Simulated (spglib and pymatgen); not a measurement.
# EuCo2SiGe in I4mm

```cif
data_Co4Eu2Ge2Si2
_chemical_formula_sum 'Eu2 Co4 Si2 Ge2'
_space_group_name_H-M_alt 'I4mm'
_space_group_IT_number 107
_space_group_name_Hall 'I 4 -2'
_cell_length_a 3.96190
_cell_length_b 3.96190
_cell_length_c 10.24055
_cell_angle_alpha 90.000
_cell_angle_beta 90.000
_cell_angle_gamma 90.000
loop_
_atom_site_label
_atom_site_type_symbol
_atom_site_symmetry_multiplicity
_atom_site_Wyckoff_symbol
_atom_site_fract_x
_atom_site_fract_y
_atom_site_fract_z
_atom_site_occupancy
Eu1 Eu 2 a 0.00000 0.00000 0.99887 1
Co1 Co 4 b 0.00000 0.50000 0.25412 1
Si1 Si 2 a 0.00000 0.00000 0.36309 1
Ge1 Ge 2 a 0.00000 0.00000 0.62980 1
```

### Question
Do the factor-group analysis of the Γ-point phonons.

### Answer
Point group 4mm, 5 atoms in the primitive cell, 15 modes. Γ = 4A1 + B1 + 5E. Acoustic: A1 + E. IR active: 3A1 + 4E. Raman active: 3A1 + B1 + 4E. Silent: none. (Labels as in phonopy's character tables, standard setting.)

The structure is the DFT-relaxed one (GGA, GGA+U or r2SCAN) of Materials Project entry mp-1225172. Analysis: spglib and pymatgen, 0.01 Å.
